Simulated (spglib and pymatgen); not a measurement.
**HoCrO$_{3}$ in Pnma**

Space group Pnma (No. 62); a = 5.529 Å, b = 7.527 Å, c = 5.211 Å, α = β = γ = 90.00°

| atom | site | symmetry | x | y | z |
|---|---|---|---|---|---|
| Ho | 4c | .m. | 0.0698 | 0.2500 | 0.9802 |
| Cr | 4b | -1 | 0.0000 | 0.0000 | 0.5000 |
| O | 4c | .m. | 0.4611 | 0.2500 | 0.1121 |
| O | 8d | 1 | 0.1964 | 0.5572 | 0.1914 |

**Question.** Do the factor-group analysis of the Γ-point phonons.

**Answer.** Point group mmm, 20 atoms in the primitive cell, 60 modes. Γ = 7Ag + 5B1g + 7B2g + 5B3g + 8Au + 10B1u + 8B2u + 10B3u. Acoustic: B1u + B2u + B3u. IR active: 9B1u + 7B2u + 9B3u. Raman active: 7Ag + 5B1g + 7B2g + 5B3g. Silent: 8Au. (Labels as in phonopy's character tables, standard setting.)

**Question.** State what symmetry allows for the dielectric, piezoelectric and elastic tensors.

**Answer.** 
| Quantity | Value |
|---|---|
| Point group | mmm |
| Centre of inversion | yes |
| Chiral (Sohncke) group | no |
| Spontaneous polarisation | forbidden |
| Dielectric tensor | 3 independent; non-zero ε11, ε22, ε33 |
| Piezoelectric tensor | all zero |
| Elastic tensor | 9 independent; non-zero C11, C12, C13, C22, C23, C33, C44, C55, C66 |

(Cartesian frame: a along x, b in the xy plane; Voigt indices.)

Coordinates from mp-756834 of the Materials Project (computed, not measured). Worked out with spglib and pymatgen to 0.01 Å.
